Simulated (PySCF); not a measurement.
Gas-phase reaction: Li2Br2 + O → Li2O + Br2

Energies from PySCF, thermal terms from the rigid-rotor harmonic-oscillator model, ideal gas at 1 bar. † marks an energy on the PBE0/def2-TZVP geometry and frequencies. MP2 and CCSD(T) freeze the core. Open shells (unrestricted): O (multiplicity 3, electronic degeneracy 9); the rest are closed-shell singlets. Spin-orbit splitting is ignored; it lowers the true energy and changes the entropy of O. For Li the outer core is correlated in a valence basis, which is rough. Br: all electrons, no relativistic terms. MP2 isn't extrapolated to the basis-set limit; its ΔH°(298 K) is 162.2 kJ in def2-SVP and 110.1 kJ in def2-TZVPP. CCSD(T) isn't extrapolated to the basis-set limit; its ΔH°(298 K) is 190.4 kJ in def2-SVP and 151.3 kJ in def2-TZVPP. The harmonic model lacks anharmonicity and excited electronic states, which grow with temperature; levels with a mode under 35 cm⁻¹ are left out. Warning, large T1 diagnostic: Li2O (CCSD(T)/def2-SVP†, CCSD(T)/def2-TZVPP†).

ΔH° and ΔS° at 298 K: CCSD(T)/def2-SVP† 190 kJ, -3 J/K; CCSD(T)/def2-TZVPP† 151 kJ, -3 J/K; MP2/def2-SVP† 162 kJ, -3 J/K.

Q: With the heat capacities included, give log10 K (1 bar) at 1000, 1200, 1400, 1800, 2500 K from CCSD(T)/def2-SVP†, CCSD(T)/def2-TZVPP†, MP2/def2-SVP†.

A: 
| T (K) | CCSD(T)/def2-SVP† | CCSD(T)/def2-TZVPP† | MP2/def2-SVP† |
|---|---|---|---|
| 1000 | -10.3 | -8.3 | -8.9 |
| 1200 | -8.7 | -7.0 | -7.5 |
| 1400 | -7.6 | -6.1 | -6.5 |
| 1800 | -6.1 | -5.0 | -5.3 |
| 2500 | -4.6 | -3.8 | -4.0 |
